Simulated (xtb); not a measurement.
C4H8O2, charge -1, doublet, from a rough starting geometry (a state made from the parent by changing its charge; the spin is typed, not shown lowest); GFN2-xTB in xtb.

The xtb input:
```
$ xtb mol.xyz --gfn 2 --chrg -1 --uhf 1 --opt vtight --json

# file mol.xyz
14

C      2.02059416    -0.56895832     0.13995814
C      1.18607319     0.71685525    -0.18815157
O     -0.14277241     0.34750470    -0.67500118
C     -1.00603186     0.18459951     0.35418948
C     -2.37591089    -0.17467754    -0.26297589
O     -0.82754318     0.24746937     1.49390488
H      1.49921407    -1.14353627     0.96670354
H      2.02125887    -1.21632248    -0.72525006
H      2.96457678    -0.36562899     0.41875737
H      1.09600940     1.28794340     0.68931982
H      1.66437380     1.25942650    -0.99930912
H     -3.10885250    -0.29270840     0.52100867
H     -2.27400085    -1.10118334    -0.83891223
H     -2.71136688     0.65913452    -0.91435409
```

Task: Predict the main parts of the log of this xtb run.

Result: 
```
   ID    Z sym.   atoms
    1    6 C      1, 2, 4, 5
    2    8 O      3, 6
    3    1 H      7-14

           -------------------------------------------------
          |                Calculation Setup                |
           -------------------------------------------------

           -------------------------------------------------
          |                 G F N 2 - x T B                 |
           -------------------------------------------------

          ...................................................
          :                      SETUP                      :
          :.................................................:
          :  # basis functions                  32          :
          :  # atomic orbitals                  32          :
          :  # shells                           20          :
          :  # electrons                        37          :
          :  max. iterations                   250          :
          :  Hamiltonian                  GFN2-xTB          :
          :  restarted?                      false          :
          :  GBSA solvation                  false          :
          :  PC potential                    false          :
          :  electronic temp.          300.0000000     K    :
          :  accuracy                    1.0000000          :
          :  -> integral cutoff          0.2500000E+02      :
          :  -> integral neglect         0.1000000E-07      :
          :  -> SCF convergence          0.1000000E-05 Eh   :
          :  -> wf. convergence          0.1000000E-03 e    :
          :  Broyden damping             0.4000000          :
          :  net charge                         -1          :
          :  unpaired electrons                  1          :
          ...................................................

 iter      E             dE          RMSdq      gap      omega  full diag
   1    -21.0072615 -0.210073E+02  0.432E+00    4.89       0.0  T
   2    -21.0796294 -0.723679E-01  0.208E+00    3.26       1.0  T
   3    -21.0810347 -0.140529E-02  0.980E-01    3.04       1.0  T
   4    -21.0813051 -0.270430E-03  0.181E-01    2.83       1.0  T
   5    -21.0813680 -0.628516E-04  0.927E-02    2.90       1.0  T
   6    -21.0813771 -0.913422E-05  0.251E-02    2.92       1.1  T
   7    -21.0813779 -0.827479E-06  0.881E-03    2.92       3.0  T
   8    -21.0813781 -0.140380E-06  0.277E-03    2.92       9.6  T
   9    -21.0813781 -0.131397E-07  0.116E-03    2.92      23.1  T
  10    -21.0813781 -0.118459E-08  0.361E-04    2.92      74.1  T
  11    -21.0813781 -0.165194E-09  0.885E-05    2.92     302.1  T

   *** convergence criteria satisfied after 11 iterations ***

         :::::::::::::::::::::::::::::::::::::::::::::::::::::
         ::                     SUMMARY                     ::
         :::::::::::::::::::::::::::::::::::::::::::::::::::::
         :: total energy             -20.835550998729 Eh    ::
         :: gradient norm              0.383782384123 Eh/a0 ::
         :: HOMO-LUMO gap              2.916195827093 eV    ::
         ::.................................................::
         :: SCC energy               -21.081369526881 Eh    ::
         :: -> isotropic ES            0.197826705210 Eh    ::
         :: -> anisotropic ES          0.002190075793 Eh    ::
         :: -> anisotropic XC         -0.000748646834 Eh    ::
         :: -> dispersion             -0.008248569034 Eh    ::
         :: repulsion energy           0.245818528152 Eh    ::
         :: add. restraining           0.000000000000 Eh    ::
         :: total charge              -1.000000000000 e     ::
         :::::::::::::::::::::::::::::::::::::::::::::::::::::

      -----------------------------------------------------------
     |                   =====================                   |
     |                        A N C O P T                        |
     |                   =====================                   |
     |               Approximate Normal Coordinate               |
     |                Rational Function Optimizer                |
      -----------------------------------------------------------
      -----------------------------------------------------------
     |                   =====================                   |
     |                        A N C O P T                        |
     |                   =====================                   |
     |               Approximate Normal Coordinate               |
     |                Rational Function Optimizer                |
      -----------------------------------------------------------

          ...................................................
          :                      SETUP                      :
          :.................................................:
          :   optimization level         verytight          :
          :   max. optcycles                   280          :
          :   ANC micro-cycles                  20          :
          :   degrees of freedom                36          :
          :.................................................:
          :   RF solver                   davidson          :
          :   write xtbopt.log                true          :
          :   linear?                        false          :
          :   energy convergence         0.1000000E-06 Eh   :
          :   grad. convergence          0.2000000E-03 Eh/α :
          :   maxmium RF displ.          1.0000000          :
          :   Hlow (freq-cutoff)         0.1000000E-01      :
          :   Hmax (freq-cutoff)         5.0000000          :
          :   S6 in model hess.         20.0000000          :
          ...................................................

generating ANC from exact Hessian ...
Using Lindh-Hessian (1995)
 Shifting diagonal of input Hessian by    7.6644350957151119E-003
 Lowest  eigenvalues of input Hessian
[...]
 * total energy  :   -20.8966536 Eh     change       -0.9883522E-06 Eh
 * total energy  :   -20.8966542 Eh     change       -0.5805355E-06 Eh
 * total energy  :   -20.8966546 Eh     change       -0.3811702E-06 Eh
 * total energy  :   -20.8966549 Eh     change       -0.2952800E-06 Eh
 * total energy  :   -20.8966552 Eh     change       -0.3170246E-06 Eh
 * total energy  :   -20.8966555 Eh     change       -0.3302890E-06 Eh
 * total energy  :   -20.8966558 Eh     change       -0.2791182E-06 Eh
 * total energy  :   -20.8966560 Eh     change       -0.1675301E-06 Eh
 * total energy  :   -20.8966561 Eh     change       -0.1361944E-06 Eh
 * total energy  :   -20.8966562 Eh     change       -0.1603442E-06 Eh
 * total energy  :   -20.8966564 Eh     change       -0.1676381E-06 Eh
 * total energy  :   -20.8966565 Eh     change       -0.9975563E-07 Eh
   *** GEOMETRY OPTIMIZATION CONVERGED AFTER 59 ITERATIONS ***
         :: total energy             -20.896656516355 Eh    ::
[...]
         :: repulsion energy           0.188182858425 Eh    ::
         :: add. restraining           0.000000000000 Eh    ::
         :: total charge              -1.000000000000 e     ::
         :::::::::::::::::::::::::::::::::::::::::::::::::::::

           -------------------------------------------------
          |                Property Printout                |
           -------------------------------------------------

    * Orbital Energies and Occupations

         #    Occupation            Energy/Eh            Energy/eV
      -------------------------------------------------------------
         1        2.0000           -0.4816511             -13.1064
       ...           ...                  ...                  ...
         7        2.0000           -0.3576759              -9.7329
         8        2.0000           -0.3365866              -9.1590
         9        2.0000           -0.3265766              -8.8866
        10        2.0000           -0.3094823              -8.4214
        11        2.0000           -0.3089679              -8.4074
        12        2.0000           -0.2959343              -8.0528
        13        2.0000           -0.2840025              -7.7281
        14        2.0000           -0.2632632              -7.1638
        15        2.0000           -0.2359268              -6.4199
        16        2.0000           -0.2158007              -5.8722
        17        2.0000           -0.1904026              -5.1811
        18        2.0000           -0.1508754              -4.1055
        19        1.0000           -0.0138394              -0.3766 (HOMO)
        20                          0.2146410               5.8407 (LUMO)
        21                          0.2809373               7.6447
        22                          0.2864853               7.7957
        23                          0.3122913               8.4979
        24                          0.3205577               8.7228
        25                          0.3343476               9.0981
        26                          0.3508455               9.5470
        27                          0.3682068              10.0194
        28                          0.3762184              10.2374
        29                          0.4092492              11.1362
        30                          0.4139612              11.2645
       ...                                ...                  ...
        32                          0.6675909              18.1661
      -------------------------------------------------------------
                  HL-Gap            0.2284803 Eh            6.2173 eV
             Fermi-level            0.0090217 Eh            0.2455 eV

     #   Z          covCN         q      C6AA      α(0)
     1   6 C        3.748    -0.094    22.370     6.746
     2   6 C        3.682     0.115    18.897     6.225
     3   8 O        1.686    -0.430    21.422     6.249
     4   6 C        2.674     0.145    24.826     8.153
     5   6 C        3.747    -0.083    22.151     6.713
     6   8 O        0.855    -0.643    27.189     6.991
     7   1 H        0.925     0.030     2.583     2.513
     8   1 H        0.925     0.012     2.853     2.641
     9   1 H        0.924    -0.005     3.142     2.772
    10   1 H        0.923     0.034     2.536     2.490
    11   1 H        0.922    -0.033     3.704     3.010
    12   1 H        0.924    -0.011     3.251     2.820
    13   1 H        0.922    -0.023     3.492     2.923
    14   1 H        0.924    -0.015     3.323     2.851

 Mol. C6AA /au·bohr⁶  :       1811.630048
 Mol. C8AA /au·bohr⁸  :      37466.918290
 Mol. α(0) /au        :         63.097389

Wiberg/Mayer (AO) data.
largest (>0.10) Wiberg bond orders for each atom

 ---------------------------------------------------------------------------
     #   Z sym  total        # sym  WBO       # sym  WBO       # sym  WBO
 ---------------------------------------------------------------------------
     1   6 C    3.996 --     2 C    0.992     8 H    0.990     7 H    0.989
                             9 H    0.989
     2   6 C    3.975 --     3 O    1.030     1 C    0.992    11 H    0.967
                            10 H    0.952
     3   8 O    2.019 --     2 C    1.030     4 C    0.822
     4   6 C    3.385 --     6 O    1.533     5 C    0.977     3 O    0.822
     5   6 C    3.981 --    14 H    0.989    12 H    0.988     4 C    0.977
                            13 H    0.968
     6   8 O    1.720 --     4 C    1.533
     7   1 H    0.999 --     1 C    0.989
     8   1 H    1.000 --     1 C    0.990
     9   1 H    1.000 --     1 C    0.989
    10   1 H    0.999 --     2 C    0.952
    11   1 H    0.999 --     2 C    0.967
    12   1 H    0.999 --     5 C    0.988
    13   1 H    0.999 --     5 C    0.968
    14   1 H    1.000 --     5 C    0.989
 ---------------------------------------------------------------------------

Topologies differ in total number of bonds
Writing topology from bond orders to xtbtopo.mol

molecular dipole:
                 x           y           z       tot (Debye)
 q only:        1.455      -1.355      -1.082
   full:        1.620      -1.698      -1.185       6.683
molecular quadrupole (traceless):
                xx          xy          yy          xz          yz          zz
 q only:       -0.150       2.597       2.298       4.949      -3.622      -2.148
  q+dip:        0.478       4.521       2.438       5.067      -4.246      -2.916
   full:        0.962       4.280       2.169       5.220      -4.226      -3.131

optimized geometry written to: xtbopt.xyz

           -------------------------------------------------
          | TOTAL ENERGY              -20.896656516355 Eh   |
          | GRADIENT NORM               0.000071062133 Eh/α |
          | HOMO-LUMO GAP               6.217266509366 eV   |
           -------------------------------------------------

normal termination of xtb
```
